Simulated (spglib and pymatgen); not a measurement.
Space group P-42₁m (No. 113); a = 7.448 Å, b = 7.448 Å, c = 4.825 Å, α = 90.00°, β = 90.00°, γ = 90.00°

```tsv
atom	site	symmetry	x	y	z
Dy	4e	..m	0.3419	0.1581	0.5060
Be	4e	..m	0.6349	0.1349	0.0478
Ge	2a	-4..	0.0000	0.0000	0.0000
O	8f	1	0.0821	0.1714	0.7835
O	2c	2.mm	0.5000	0.0000	0.1874
O	4e	..m	0.1420	0.3580	0.2816
```

Q: List all atoms of the conventional cell.

A: 24 atoms, in fractional coordinates:

| atom | x | y | z |
|---|---|---|---|
| Dy | 0.1581 | 0.6581 | 0.4940 |
| Dy | 0.3419 | 0.1581 | 0.5060 |
| Dy | 0.6581 | 0.8419 | 0.5060 |
| Dy | 0.8419 | 0.3419 | 0.4940 |
| Be | 0.1349 | 0.3651 | 0.9522 |
| Be | 0.3651 | 0.8651 | 0.0478 |
| Be | 0.6349 | 0.1349 | 0.0478 |
| Be | 0.8651 | 0.6349 | 0.9522 |
| Ge | 0.0000 | 0.0000 | 0.0000 |
| Ge | 0.5000 | 0.5000 | 0.0000 |
| O | 0.0821 | 0.1714 | 0.7835 |
| O | 0.1714 | 0.9179 | 0.2165 |
| O | 0.3286 | 0.4179 | 0.7835 |
| O | 0.4179 | 0.6714 | 0.2165 |
| O | 0.5821 | 0.3286 | 0.2165 |
| O | 0.6714 | 0.5821 | 0.7835 |
| O | 0.8286 | 0.0821 | 0.2165 |
| O | 0.9179 | 0.8286 | 0.7835 |
| O | 0.0000 | 0.5000 | 0.8126 |
| O | 0.5000 | 0.0000 | 0.1874 |
| O | 0.1420 | 0.3580 | 0.2816 |
| O | 0.3580 | 0.8580 | 0.7184 |
| O | 0.6420 | 0.1420 | 0.7184 |
| O | 0.8580 | 0.6420 | 0.2816 |

Structure: Materials Project mp-20778, relaxed with DFT. Worked out with spglib and pymatgen to 0.01 Å.
